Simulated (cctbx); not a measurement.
## Which space group?

Cell: a = 6.9970 Å, b = 13.3740 Å, c = 6.9320 Å, α = 90.00°, β = 118.41°, γ = 90.00°. Expected content of the cell: Ni4 Mn8 S16.

The data are simulated with cctbx, not measured: Mo Kα, λ = 0.71073 Å, to d = 0.8 Å, 70 % of the full sphere, strongest reflection 5000 counts, noise from counting, a 1.5 % proportional error and a noise floor of 4 counts (s.d.); no absorption.

Tests on the unmerged data give:

```text
3302 reflections to d = 0.800 A
centring   violations  <I/sigma> of those
    A        810 of  1621      6.1
    B        797 of  1607      6.2
    C        839 of  1636      6.0
    I        796 of  1625      6.2
    R       1172 of  2220      6.4
    F       1223 of  2432      6.1
Laue class    unique    Rint  (classes that these axes allow; Friedel mates merged)
P -1             2141   0.047
P 1 2/m 1        1213   0.053
space group    extra absences  I>4sigma  <I/sigma>
P 1 2 1                 0          0         -  acentric
P 1 21 1               11          0      -0.4  acentric
P 1 m 1                 0          0         -  acentric
P 1 c 1                73          0       0.1  acentric
P 1 2/m 1               0          0         -  centric
P 1 21/m 1             11          0      -0.4  centric
P 1 2/c 1              73          0       0.1  centric
P 1 21/c 1             84          0       0.0  centric
Wilson B = 1.01 A^2   <|E^2-1|> = 1.061 (0.968 centric, 0.736 acentric)   E^2>4: 5.2 %
shell (A)         n   <I/sigma>
13.38 - 1.60    166     14.2
 1.60 - 1.27    149     11.2
 1.27 - 1.11    153     11.0
 1.11 - 1.01    140     10.6
 1.01 - 0.94    161      6.8
 0.94 - 0.88    139      6.5
 0.88 - 0.84    160      6.6
 0.84 - 0.80    145      6.7
```

Q: Read the symmetry from these tables.

Every centring test has many violations, so the lattice is primitive.

Rint stays low (0.047 to 0.053) up to P 1 2/m 1, the highest class in these axes.

8 settings pass the absence test. The most absences obeyed, 84, belong to P 1 21/c 1 alone.

⟨|E²−1|⟩ = 1.061 leans to a centrosymmetric structure. The Wilson B of 1.01 Å² means U ≈ 0.0128 Å².

The true group is P2_1/c (no. 14), Laue class 2/m, centrosymmetric. The tables fix it.

This is a model crystal, built by substitution and not relaxed, with assumed displacement parameters.

Run time: 0.45 s on 1 thread of Arm Neoverse N1, shared host (cctbx, space-group search, Mn2NiS4).

[Logs are printed without paths, hosts, clocks, repeated set-up lines and the standing remarks that a program may print on its own settings, such as how far it seeks lower states.]
